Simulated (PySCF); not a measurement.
Constitutional and geometric isomers with formula C3H4O2. Gas-phase values, no solvent. One relaxed conformer stands for each flexible species; it need not be the lowest. Strings in code marks are SMILES.

Excitations are Tamm–Dancoff values on a coarser integration grid. The basis has no diffuse functions, so Rydberg states are missing or too high.

A: `C(=C/O)/C=O` (O–C–C–C torsion 0°, C–C–O–H torsion 0°)
B: `C1=COCO1`
C: `O1C/C1=C\O` (H–O–C–C torsion 180°)
D: `OC1=COC1` (H–O–C–C torsion 0°)
E: `OC1(O)C=C1` (H–O–C–O torsion -53°, O–C–O–H torsion -53°)
F: `C([C@@H]1CO1)=O` (O–C–C–O torsion 155°)

Question: Put the candidates in order of LUMO, lowest first, for PBE-D3(BJ)/def2-TZVP // B3LYP-D3(BJ)/def2-TZVP run with PySCF.

Answer: A (-2.74 eV), F (-2.41 eV), E (-1.15 eV), D (-0.25 eV), C (-0.19 eV), B (-0.11 eV)
